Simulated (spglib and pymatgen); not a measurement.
Simulated powder pattern, Fe Kα, λ = 1.93735 Å (kinematic, ideal powder, no thermal factors, no anomalous dispersion; the 14 strongest lines at most, above 1 %, up to 2θ = 90°):

| 2θ (°) | I/Imax (%) |
|---|---|
| 14.40 | 25 |
| 32.81 | 27 |
| 41.73 | 25 |
| 42.35 | 78 |
| 46.89 | 35 |
| 48.38 | 39 |
| 49.85 | 24 |
| 51.46 | 100 |
| 54.41 | 14 |
| 55.26 | 27 |
| 56.10 | 14 |
| 60.81 | 28 |
| 61.60 | 18 |
| 84.34 | 33 |

Q: Pick the candidate that matches the pattern.
A) YAgSn2, P4/mmm (No. 123), a = b = 4.6338 Å, c = 4.3803 Å, α = β = γ = 90.00°
B) Y5(CoTe)2, Cmcm (No. 63), a = 3.9444 Å, b = 15.2980 Å, c = 15.0142 Å, α = β = γ = 90.00°
C) LiYSn, P6₃mc (No. 186), a = b = 9.3227 Å, c = 7.3896 Å, α = β = 90.00°, γ = 120.00°
D) Y3(Co2Sn)4, P6₃mc (No. 186), a = b = 8.9247 Å, c = 7.4484 Å, α = β = 90.00°, γ = 120.00°

A: D, Y3(Co2Sn)4, P6₃mc (No. 186), a = b = 8.9247 Å, c = 7.4484 Å, α = β = 90.00°, γ = 120.00°

Other candidates: YAgSn2, DFT-relaxed, Materials Project mp-1216005; Y5(CoTe)2, DFT-relaxed, Materials Project mp-1207784; LiYSn, DFT-relaxed, Materials Project mp-504790.

Coordinates from mp-22379 of the Materials Project (computed, not measured). By spglib and pymatgen, symprec 0.01 Å.
